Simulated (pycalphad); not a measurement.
Computed with pycalphad from the COST 507 light-alloy database (1999), at 1 atm. These are 1990s assessments: newer ones move some temperatures and phases. Diffusion is slow at the low end, where real alloys seldom reach equilibrium.

## Mg-0.47Cu-0.4Zn (at.%): equilibrium cooling sequence

| T (K) | phases above | phases below |
|---|---|---|
| 916.0 | LIQUID | HCP_A3 + LIQUID |
| 734.5 | HCP_A3 + LIQUID | CUMG2 + HCP_A3 + LIQUID |
| 722.5 | CUMG2 + HCP_A3 + LIQUID | CUMG2 + HCP_A3 |
| 661.2 | CUMG2 + HCP_A3 | CUMG2 + HCP_A3 + LAVES_C15 |

Changes were sought between steps of 25 K, so a narrower field can be missed.

Database names, with the compositions (at.%) that they take in these runs: CUMG2: Mg 67 Cu 33; LAVES_C15: Zn 33-36 Mg 33 Cu 30-34. HCP_A3 is hcp.
